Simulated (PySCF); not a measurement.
Gas-phase reaction: 2 NH3 + 2 CH3 → 2 HCN + 5 H2

Energies from PySCF, thermal terms from the rigid-rotor harmonic-oscillator model, ideal gas at 1 bar. The comparison is the NASA 1993 polynomial table, which mixes measured and estimated data. † marks an energy on the PBE0/def2-TZVP geometry and frequencies; other levels use their own. CCSD(T) freezes the core. 6-31G* has spherical d functions here. Open shells (unrestricted): CH3 (multiplicity 2); the rest are closed-shell singlets. B3LYP is the form with VWN-RPA correlation. CCSD(T) isn't extrapolated to the basis-set limit; its ΔH°(298 K) is 33.0 kJ in def2-SVP and 56.5 kJ in def2-TZVPP. The harmonic model lacks anharmonicity and excited electronic states, which grow with temperature; levels with a mode under 35 cm⁻¹ are left out.

ΔH° and ΔS° at 298 K: table 68 kJ, 283 J/K; B3LYP/def2-TZVP† 65 kJ, 280 J/K; BLYP/def2-TZVP† 3 kJ, 280 J/K; CCSD(T)/def2-TZVPP† 56 kJ, 280 J/K; HF/6-31G* 164 kJ, 272 J/K.

Task: With the heat capacities included, give log10 K at 500, 600, 800, 2000, 2500 K for each.

Result: 
```tsv
T (K)	table	B3LYP/def2-TZVP†	BLYP/def2-TZVP†	CCSD(T)/def2-TZVPP†	HF/6-31G*
500	8.1	8.3	14.7	9.1	-2.6
600	9.5	9.6	15.0	10.4	0.5
800	11.5	11.5	15.5	12.1	4.6
2000	15.5	15.3	16.9	15.6	12.3
2500	16.0	15.8	17.1	16.0	13.4
```
Ten kJ in ΔG° is worth 1.04 decades in K at 500 K and 0.21 at 2500 K. Holding ΔH° and ΔS° at their 298 K values would give 13.4 (table), 13.3 (B3LYP/def2-TZVP†), 14.6 (BLYP/def2-TZVP†) at 2500 K.
